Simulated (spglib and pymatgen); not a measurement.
Space group R-3, hexagonal axes (No. 148); a = b = 4.806 Å, c = 13.104 Å, α = β = 90.00°, γ = 120.00°

| atom | site | symmetry | x | y | z |
|---|---|---|---|---|---|
| Co | 6c | 3. | 0.0000 | 0.0000 | 0.1546 |
| Ni | 6c | 3. | 0.0000 | 0.0000 | 0.3523 |
| O | 18f | 1 | 0.3090 | 0.0099 | 0.2472 |

Task: List all atoms of the conventional cell.

Result: 30 atoms, in fractional coordinates:

| atom | x | y | z |
|---|---|---|---|
| Co | 0.0000 | 0.0000 | 0.1546 |
| Co | 0.0000 | 0.0000 | 0.8454 |
| Co | 0.3333 | 0.6667 | 0.5121 |
| Co | 0.3333 | 0.6667 | 0.8213 |
| Co | 0.6667 | 0.3333 | 0.1787 |
| Co | 0.6667 | 0.3333 | 0.4879 |
| Ni | 0.0000 | 0.0000 | 0.3523 |
| Ni | 0.0000 | 0.0000 | 0.6477 |
| Ni | 0.3333 | 0.6667 | 0.0190 |
| Ni | 0.3333 | 0.6667 | 0.3144 |
| Ni | 0.6667 | 0.3333 | 0.6856 |
| Ni | 0.6667 | 0.3333 | 0.9810 |
| O | 0.0099 | 0.7009 | 0.7528 |
| O | 0.0243 | 0.6568 | 0.4195 |
| O | 0.0342 | 0.3577 | 0.9139 |
| O | 0.2991 | 0.3090 | 0.7528 |
| O | 0.3090 | 0.0099 | 0.2472 |
| O | 0.3234 | 0.9658 | 0.9139 |
| O | 0.3432 | 0.3676 | 0.4195 |
| O | 0.3577 | 0.3234 | 0.0861 |
| O | 0.3676 | 0.0243 | 0.5805 |
| O | 0.6324 | 0.9757 | 0.4195 |
| O | 0.6423 | 0.6766 | 0.9139 |
| O | 0.6568 | 0.6324 | 0.5805 |
| O | 0.6766 | 0.0342 | 0.0861 |
| O | 0.6910 | 0.9901 | 0.7528 |
| O | 0.7009 | 0.6910 | 0.2472 |
| O | 0.9658 | 0.6423 | 0.0861 |
| O | 0.9757 | 0.3432 | 0.5805 |
| O | 0.9901 | 0.2991 | 0.2472 |

Structure: Materials Project mp-1178424, relaxed with DFT. Worked out with spglib and pymatgen to 0.01 Å.
